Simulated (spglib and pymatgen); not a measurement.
Space group Fm-3m (No. 225); a = b = c = 4.8552 Å, α = β = γ = 90.00°

| atom | site | symmetry | x | y | z |
|---|---|---|---|---|---|
| Ho | 4a | m-3m | 0.0000 | 0.0000 | 0.0000 |
| N | 4b | m-3m | 0.5000 | 0.5000 | 0.5000 |

In the conventional cell, repeated periodically, the N atom at (0.5000, 0.5000, 0.5000) of the first cell is removed; no atom relaxes.

**Question.** Give the symmetry of the changed crystal and its independent sites.

**Answer.** Cubic, point group m-3m (order 48, from 48), Pearson symbol cP7. (No energy is implied.) Sites in one of the equivalent settings:

Space group Pm-3m (No. 221); a = b = c = 4.855 Å, α = β = γ = 90.00°

```
atom  site  symmetry       x       y       z
----  ----  --------  ------  ------  ------
Ho      1a      m-3m  0.0000  0.0000  0.0000
N       3d    4/mm.m  0.0000  0.0000  0.5000
Ho      3c    4/mm.m  0.0000  0.5000  0.5000
```

Coordinates from mp-883 of the Materials Project (computed, not measured). (spglib and pymatgen; tolerance 0.01 Å.)
